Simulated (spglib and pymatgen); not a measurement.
```yaml
crystal:
  lattice:
    - [3.84337, 0.00000, 0.00000]
    - [0.00000, 3.84337, 0.00000]
    - [0.00000, 0.00000, 3.84337]
  atoms:
    - { symbol: Ca, position: [0.00000, 0.00000, 0.00000] }
    - { symbol: In, position: [0.50000, 0.50000, 0.50000] }
```

Compute the reciprocal basis b1, b2, b3 (a_i·b_j = 2π δ_ij).

rows in 1/Å:
```
1.6348  0.0000  0.0000
0.0000  1.6348  0.0000
0.0000  0.0000  1.6348
```

Zone volume 4.369 Å⁻³.

Reduce the Γ-centred 6×6×6 Monkhorst–Pack mesh by symmetry and time reversal: how many points are left?

20 of 216.

Coordinates from mp-20263 of the Materials Project (computed, not measured). (spglib and pymatgen; tolerance 0.01 Å.)
